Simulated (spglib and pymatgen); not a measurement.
An unreduced description of a crystal follows.

```
CELL_PARAMETERS angstrom
     -3.35744    -3.88499    -0.00845
     -8.10954     1.41350    -1.12311
      1.73547     8.56149    -5.12878
ATOMIC_POSITIONS crystal
  Cu 0.14322 0.72838 0.12042
  Cu 0.64322 0.72838 0.62042
  F  0.55923 0.83971 0.75909
  F  0.91364 0.01280 0.97074
  F  0.28908 0.01072 0.87548
  F  0.72721 0.61705 0.48175
  F  0.63310 0.52386 0.69020
  F  0.66976 0.05524 0.25616
  F  0.37280 0.44396 0.27010
  F  0.65334 0.93290 0.55064
  F  0.61668 0.40152 0.98468
  F  0.99736 0.44604 0.36536
  Mg 0.49714 0.19374 0.40506
  Mg 0.78930 0.26302 0.83578
```

Question: Find the space group, the conventional cell and the occupied Wyckoff positions.

Answer: Monoclinic, point group 2/m, Pearson symbol mS28; the primitive cell holds 14 atoms. Sites, in one of the equivalent choices of origin:

Space group C2/c (No. 15); a = 8.2975 Å, b = 6.0509 Å, c = 7.1338 Å, α = γ = 90.00°, β = 115.37°

| atom | site | symmetry | x | y | z |
|---|---|---|---|---|---|
| Mg | 4e | 2 | 0.0000 | 0.4654 | 0.2500 |
| Cu | 4a | -1 | 0.0000 | 0.0000 | 0.0000 |
| F | 4e | 2 | 0.0000 | 0.1113 | 0.2500 |
| F | 8f | 1 | 0.2445 | 0.0399 | 0.6347 |
| F | 8f | 1 | 0.4777 | 0.1954 | 0.0374 |

The structure is the DFT-relaxed one (GGA, GGA+U or r2SCAN) of Materials Project entry mp-1404142. By spglib and pymatgen, symprec 0.01 Å.
